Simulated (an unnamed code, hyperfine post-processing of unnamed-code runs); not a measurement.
# From spin density to shift: 31P in LiFeP3O9

A spin-polarised calculation (DFT, PBEsol+U, plane-wave PAW, default files (PAW set soft_2), collinear spin, scalar-relativistic; the unnamed code) with all Fe moments parallel (S = 2 each) puts a spin density ρ↑ − ρ↓ of 0.1604 e/Å³, counted along the moments, at one P nucleus (2 Fe through links of 125 to 128° (2)). Take g = 2, spin-only moments and Θ = 0 K (a pure Curie law); γ/2π of 31P is 17.2515 MHz/T.

**Task.** Find the contact field, the hyperfine constant and the contact shift at 330 K and 400 K, supposing that the crystal is a paramagnet with these local moments at both.

1. A spin density ρ_s carries a moment density μB ρ_s, and the contact field is B_c = (2μ₀/3) μB ρ_s. For 1 e/Å³ that is 7.769 T, so B_c = 1.246 T.

2. With H = A S·I summed over the ions, A = γB_c/(2πS) = 17.2515 × 1.246 / 2 = 10.7 MHz.

3. In a field B0 the paramagnet reaches only a fraction of saturation, M/M_sat = g μB (S + 1) B0 / [3 k_B (T − Θ)]. At 330 K this is 4.0710e-03 per tesla, or 3.83 % at 9.4 T.

4. The shift is that fraction of B_c over B0, so B0 drops out: δ = 1.246 × 4.0710e-03 × 10⁶ = 5070 ppm at 330 K.

5. At 400 K it scales by (330 − Θ)/(400 − Θ) = 0.825, to 4180 ppm.

6. The sign says that the spin at the nucleus is parallel to the Fe moments, as where half-filled orbitals delocalise onto the site. Over this level and the 2 others of the session's ladder with the same moment and an open gap (any hybrids aside), the field runs from 1.25 to 1.33 T. Orbital and pseudocontact parts are not included.

Wall times in the study that this comes from, which may hold more runs than are used here (unnamed code, LiFeP3O9, 28 atoms), all on 4 threads of Arm Neoverse V1, shared host:

| run | level | k-mesh | cutoff | runs | wall time |
| --- | --- | --- | --- | --- | --- |
| relaxation of atoms and fields at the nuclei | PBEsol+U, spin-polarised | 2×4×4 | 420 eV | 1 | 6 min |
| SCF and fields at the nuclei | PBEsol+U, spin-polarised | 3×5×5 | 420 eV | 2 | 2.3 to 4.4 min each |
| SCF and fields at the nuclei | r2SCAN+U, spin-polarised | 3×5×5 | 500 eV | 1 | 13 min |
| SCF and fields at the nuclei | r2SCAN, spin-polarised | 3×5×5 | 500 eV | 1 | 9.2 min |
| SCF and fields at the nuclei (altered settings) | PBE+U, spin-polarised | 3×5×5 | 420 eV | 1 | 3.9 min |

[Hosts, paths, dates, database ids (printed as entryN), source tags and the programs' standing remarks are cut or masked in the printed files.]
